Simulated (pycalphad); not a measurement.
Computed with pycalphad from the COST 507 light-alloy database (1999), at 1 atm. The data set is of 1999 and partly superseded. Diffusion is slow at the low end, where real alloys seldom reach equilibrium.

Molar enthalpy of Zn-39.65Mg (at.%) in equilibrium (SER reference):

```csv
T (K),H (kJ/mol),phases
1150,27.77,LIQUID
1110,26.42,LIQUID
1070,25.04,LIQUID
1030,23.64,LIQUID
990,22.20,LIQUID
950,20.73,LIQUID
910,19.23,LIQUID
890,18.48,LIQUID
870,17.72,LIQUID
830,9.27,LAVES_C14 + LIQUID
790,5.90,LAVES_C14 + LIQUID
750,3.88,LAVES_C14 + LIQUID
710,2.24,LAVES_C14 + LIQUID
670,-0.83,MG2ZN3 + LAVES_C14
650,-1.42,MG2ZN3 + LAVES_C14
630,-1.99,MG2ZN3 + LAVES_C14
590,-3.14,MG2ZN3 + LAVES_C14
550,-4.26,MG2ZN3 + LAVES_C14
510,-5.36,MG2ZN3 + LAVES_C14
470,-6.45,MG2ZN3 + LAVES_C14
430,-7.52,MG2ZN3 + LAVES_C14
390,-8.57,MG2ZN3 + LAVES_C14
350,-9.61,MG2ZN3 + LAVES_C14
```

Cooling from 870 K to 670 K, across the freezing range, releases 18.6 kJ/mol, or 378 J/g. The slope is 38 J/(mol K) in the liquid and 29 J/(mol K) just below the solidus, where it includes any heat of precipitation. Liquidus 855 K, solidus 689 K. Changes were sought between steps of 20 K, so a narrower field can be missed.

Database names, with the compositions (at.%) that they take in these runs: LAVES_C14: Zn 66 Mg 33; MG2ZN3: Zn 60 Mg 40.
